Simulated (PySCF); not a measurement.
Gas-phase reaction: 3 H3SiOH + 4 O3 ⇌ 3 SiO(OH)2 + 3 H2O2

Energies from PySCF (xtb for GFN2), thermal terms from the rigid-rotor harmonic-oscillator model, ideal gas at 1 bar. † marks an energy on the PBE0/def2-TZVP geometry and frequencies; other levels use their own. MP2 freezes the core. 6-31G* has spherical d functions here. All species are closed-shell singlets. B3LYP is the form with VWN-RPA correlation. H3SiOH, SiO(OH)2: computed as isolated molecules; such fragments, hydroxides, amides, oligomers or adducts are transient or little studied in the gas. MP2 isn't extrapolated to the basis-set limit. Strong static correlation: O3. Warning, point group unlike the PBE0 one: H2O2 (GFN2-xTB).

```
level               ΔH°(298 K), kJ
------------------  --------------
B3LYP/6-31G*                     ?
B3LYP/def2-TZVP†                 ?
GFN2-xTB                     -2744
MP2/def2-SVP†                    ?
MP2/def2-TZVPP†                  ?
PBE0/def2-QZVP†              -2555
PBE0/def2-TZVP               -2504
ωB97M-V/def2-TZVP†           -2633
```

Task: Fill in the missing entries.

Result: 
- B3LYP/6-31G*, ΔH°(298 K), kJ: -2253
- B3LYP/def2-TZVP†, ΔH°(298 K), kJ: -2496
- MP2/def2-SVP†, ΔH°(298 K), kJ: -2299
- MP2/def2-TZVPP†, ΔH°(298 K), kJ: -2533
